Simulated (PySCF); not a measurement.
Gas-phase reaction: 3 Si + 3 C₅H₈ (cyclic) → 3 H₂CSiH₂ + 4 C₃H₃ (propargyl)

Computed with PySCF and rigid-rotor harmonic-oscillator thermochemistry at 1 bar. † marks an energy on the PBE0/def2-TZVP geometry and frequencies; other levels use their own. 6-31G* has spherical d functions here. Open shells (unrestricted): Si (multiplicity 3), C₃H₃ (propargyl) (multiplicity 2); the rest are closed-shell singlets. Spin-orbit splitting is ignored; it lowers the true energy and changes the entropy of Si. H₂CSiH₂: computed as isolated molecules; such fragments, hydroxides, amides, oligomers or adducts are transient or little studied in the gas. Warning, spin contamination: C₃H₃ (propargyl) (HF/6-31G*).

PBE/def2-TZVP† gives ΔH°(298 K) = 453 kJ.

**Question.** What do HF/6-31G*, BLYP/def2-TZVP†, r2SCAN/def2-TZVP† give?

**Answer.** HF/6-31G*: 650 kJ; BLYP/def2-TZVP†: 267 kJ; r2SCAN/def2-TZVP†: 414 kJ. For scale, ΔH°(298 K) is 453 kJ at this level, 526 kJ at ωB97M-V/def2-TZVP†, and runs from 267 to 822 kJ over the 18 levels computed.
